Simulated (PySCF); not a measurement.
Si(H)2(I)2, SMILES I[SiH2]I (CAM-B3LYP/def2-SVP optimised geometry):

```
5

Si    -0.990    -0.338     0.000
I      1.454    -0.338     0.000
I     -1.911    -1.449    -1.974
H     -1.454     1.067     0.000
H     -1.454    -1.067     1.201
```

Computed with CAM-B3LYP/def2-TZVP, def2 effective core potentials past Kr in PySCF 2.14.0.

Question: What are the frontier orbital energies and the dipole moment?

Answer: HOMO-2 -9.24 eV, HOMO-1 -9.15 eV, HOMO -8.95 eV, LUMO -0.51 eV, LUMO+1 0.43 eV; dipole moment 0.89 D.

On the same geometry PBE/def2-TZVP, def2 effective core potentials past Kr (PySCF) gives HOMO-2 -6.85 eV, HOMO-1 -6.76 eV, HOMO -6.65 eV, LUMO -2.31 eV, LUMO+1 -1.43 eV; dipole moment 0.70 D.
